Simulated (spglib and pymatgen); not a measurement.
**K$_{2}$NaPdF$_{6}$ structure problem**

Space group Fm-3m (No. 225); a = b = c = 8.6059 Å, α = β = γ = 90.00°

```
atom  site  symmetry       x       y       z
----  ----  --------  ------  ------  ------
K       8c      -43m  0.2500  0.2500  0.2500
Na      4b      m-3m  0.5000  0.5000  0.5000
Pd      4a      m-3m  0.0000  0.0000  0.0000
F      24e      4m.m  0.0000  0.0000  0.2387
```

### Question
Compute the powder pattern for Cu Kα radiation (λ = 1.54184 Å).

### Answer
Simulated powder pattern, Cu Kα, λ = 1.54184 Å (kinematic, ideal powder, no thermal factors, no anomalous dispersion; the 30 strongest lines at most, above 1 %, up to 2θ = 90°):

```tsv
2θ (°)	d (Å)	I/Imax (%)	hkl
17.85	4.969	64	(111)
20.64	4.303	33	(200)
29.35	3.043	100	(220)
34.57	2.595	28	(311)
36.16	2.484	4.9	(222)
41.99	2.151	62	(400)
45.97	1.974	9.3	(331)
47.23	1.924	14	(420)
52.06	1.757	37	(422)
55.48	1.656	12	(511)+(333)
60.89	1.521	35	(440)
64.01	1.455	11	(531)
65.02	1.434	6.0	(442)+(600)
69.02	1.361	16	(620)
71.95	1.312	3.1	(533)
76.72	1.242	10	(444)
79.54	1.205	6.1	(551)+(711)
80.48	1.193	2.6	(640)
84.19	1.150	18	(642)
86.96	1.120	5.6	(553)+(731)
```

Coordinates from mp-1111627 of the Materials Project (computed, not measured). By spglib and pymatgen, symprec 0.01 Å.
